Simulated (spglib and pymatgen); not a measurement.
Space group P2₁/c (No. 14); a = 5.074 Å, b = 6.747 Å, c = 8.791 Å, α = 90.00°, β = 124.23°, γ = 90.00°

```tsv
atom	site	symmetry	x	y	z
Mn	2a	-1	0.0000	0.0000	0.0000
Se	4e	1	0.6837	0.1745	0.1993
O	4e	1	0.1953	0.9176	0.2463
O	4e	1	0.2821	0.2205	0.0831
O	4e	1	0.7055	0.1607	0.0094
```

### Question
How many optical modes are there at Γ, of which symmetry, and which show in IR and Raman spectra?

### Answer
Point group 2/m, 18 atoms in the primitive cell, 54 modes. Γ = 12Ag + 12Bg + 15Au + 15Bu. Acoustic: Au + 2Bu. IR active: 14Au + 13Bu. Raman active: 12Ag + 12Bg. Silent: none. (Labels as in phonopy's character tables, standard setting.)

Coordinates from mp-28669 of the Materials Project (computed, not measured). (spglib and pymatgen; tolerance 0.01 Å.)
